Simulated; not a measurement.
Consider IrO2 (1T sheet).

The cell holds 3 atoms: 1 Ir and 2 O. Cell: a = 3.148 Å, b = 3.148 Å, c = 28.793 Å, α = 90.0°, β = 90.0°, γ = 120.0°. Vacuum lies along c.

```
Ir O
1.0
     0.00000    2.22592    2.22592
     2.22592   -2.22592    0.00000
    16.62358   16.62358  -16.62358
Ir O
1 2
Direct
  0.00000 0.00000 0.32120
  0.33333 0.66667 0.35213
  0.66667 0.33333 0.29026
```

The structure was relaxed with PBE. The structure was generated from a model, not taken from a measurement. The runs that relaxed it are not among those shown. The program's search for lower electronic states was switched off, so nothing shows that the state found is the lowest. Spin-orbit coupling is left out unless a run names it. PAW set soft_2, made with PBE.

A constrained-RPA run (non-magnetic PBE; Ir t2g, bands v3 to v1, 6×6×1 mesh, medium accuracy) builds 3 functions on bands 2.5 eV wide, with 5.0 electrons in the window. The bare on-site interaction is 11.6 eV and the bare J 0.42 eV.

Question: What U and J survive the screening?

On the Ir t2g shell, U = 3.77 eV (32 % of the bare value), U′ = 3.12 eV, J = 0.29 eV.

The parent state is non-magnetic and the interaction static (zero frequency); U depends on the window and the orbitals, so it belongs to this model alone. Spin-orbit coupling, which is strong for atoms this heavy, is left out.

Cost of the run (SCF and constrained RPA, PBE, IrO2, 3 atoms, k-mesh 9×9×1, cutoff 420 eV, screening k-mesh 6×6×1): 34 s of wall time on 8 threads of Arm Neoverse V1, shared host.

[Paths, hosts, dates, memory and timing lines, banners, echoed tables and standing remarks are left out of the program output.]

[Logs are printed without paths, hosts, clocks, repeated set-up lines and the standing remarks that a program may print on its own settings, such as how far it seeks lower states.]

[Runs of the session that timed out or met a known fault of the program may be left out.]

[Hosts, paths, dates, database ids (printed as entryN), source tags and the programs' standing remarks are cut or masked in the printed files.]
